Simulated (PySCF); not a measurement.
Gas-phase reaction: 2 SiH₃ + 3 SiO → SiO(OH)₂ + 4 SiH

Method: PySCF energies plus ideal-gas RRHO corrections (1 bar). † marks an energy on the PBE0/def2-TZVP geometry and frequencies; other levels use their own. MP2 and CCSD(T) freeze the core. Open shells (unrestricted): SiH₃ (multiplicity 2), SiH (multiplicity 2); the rest are closed-shell singlets. Spin-orbit splitting is ignored; it lowers the true energy and changes the entropy of SiH. SiO(OH)₂: computed as isolated molecules; such fragments, hydroxides, amides, oligomers or adducts are transient or little studied in the gas. MP2 isn't extrapolated to the basis-set limit. CCSD(T) isn't extrapolated to the basis-set limit. Warning, large T1 diagnostic: SiH, SiO (CCSD(T)/def2-TZVPP†).

PBE0/def2-TZVP gives ΔH°(298 K) = 536 kJ.

Q: What do PBE0/def2-SVP†, MP2/def2-TZVPP†, CCSD(T)/def2-TZVPP† give?

A: PBE0/def2-SVP†: 528 kJ; MP2/def2-TZVPP†: 621 kJ; CCSD(T)/def2-TZVPP†: 553 kJ. For scale, ΔH°(298 K) is 536 kJ at this level, 578 kJ at ωB97M-V/def2-TZVP†, and runs from 385 to 711 kJ over the 20 levels computed († marks an energy on the PBE0/def2-TZVP geometry).
